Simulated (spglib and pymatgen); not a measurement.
The cell below is in an arbitrary setting: basis, origin, orientation and order of atoms are not standard.

```
CELL_PARAMETERS angstrom
      0.00000     6.68754    -3.06093
      0.00000     6.68754     0.00000
      3.28590    -3.34377     3.06093
ATOMIC_POSITIONS crystal
  Nb 0.20053 0.03118 0.41953
  O  0.59325 0.33482 0.81225
  O  0.80781 0.72754 0.02681
  O  0.70053 0.33348 0.41953
  O  0.70053 0.72888 0.41953
  V  0.70053 0.03118 0.41953
```

**Question.** Determine the space group and list the independent atoms.

**Answer.** Orthorhombic, point group mmm, Pearson symbol oS12; the primitive cell holds 6 atoms. Sites, in one of the equivalent choices of origin:

Space group Cmmm (No. 65); a = 6.572 Å, b = 6.688 Å, c = 3.061 Å, α = β = γ = 90.00°

```
atom  site  symmetry       x       y       z
----  ----  --------  ------  ------  ------
Nb      2c       mmm  0.0000  0.5000  0.5000
V       2a       mmm  0.0000  0.0000  0.0000
O       4h       2mm  0.3036  0.5000  0.5000
O       4i       m2m  0.0000  0.3023  0.0000
```

Coordinates from mp-1101448 of the Materials Project (computed, not measured). (spglib and pymatgen; tolerance 0.01 Å.)
